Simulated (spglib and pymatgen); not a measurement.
**FeCu3S8: a form to analyse**

A powder of FeCu3S8 is trigonal.

Simulated powder pattern, Mo Kα, λ = 0.71073 Å (kinematic, ideal powder, no thermal factors, no anomalous dispersion; the 18 strongest lines at most, above 1 %, up to 2θ = 45°):

| 2θ (°) | I/Imax (%) |
|---|---|
| 12.30 | 8.7 |
| 12.44 | 21 |
| 14.33 | 100 |
| 15.98 | 12 |
| 16.09 | 20 |
| 17.45 | 10 |
| 17.60 | 18 |
| 20.24 | 27 |
| 20.41 | 27 |
| 23.75 | 25 |
| 23.90 | 44 |
| 23.98 | 23 |
| 25.03 | 15 |
| 25.89 | 8.2 |
| 26.10 | 7.6 |
| 31.69 | 9.2 |
| 37.84 | 16 |
| 37.94 | 11 |

Problem. Index the lines and give the lattice centring and cell parameters.

Solution. Centring R, a = 8.022 Å, b = 8.022 Å, c = 9.952 Å, α = 90.00°, β = 90.00°, γ = 120.00°. Lines: 12.30° (0003), 12.44° (0 2 -2 1), 14.33° (2 0 -2 2), 15.98° (1 1 -2 3)+(2 -1 -1 3), 16.09° (3 -1 -2 1)+(2 1 -3 1), 17.45° (1 0 -1 4), 17.60° (3 -2 -1 2)+(1 2 -3 2), 20.24° (0 2 -2 4), 20.41° (2 2 -4 0), 23.75° (2 0 -2 5), 23.90° (2 2 -4 3)+(4 -2 -2 3), 23.98° (4 0 -4 1), 25.03° (0 4 -4 2), 25.89° (3 -2 -1 5)+(1 2 -3 5), 26.10° (3 2 -5 1)+(5 -2 -3 1), 31.69° (6 -4 -2 1)+(2 4 -6 1), 37.84° (4 2 -6 5)+(6 -2 -4 5), 37.94° (6 0 -6 3)+(0 6 -6 3). The structure behind the pattern has space group R-3, hexagonal axes (No. 148); the lines alone need not fix it.

Coordinates from mp-1224980 of the Materials Project (computed, not measured). Analysis: spglib and pymatgen, 0.01 Å.
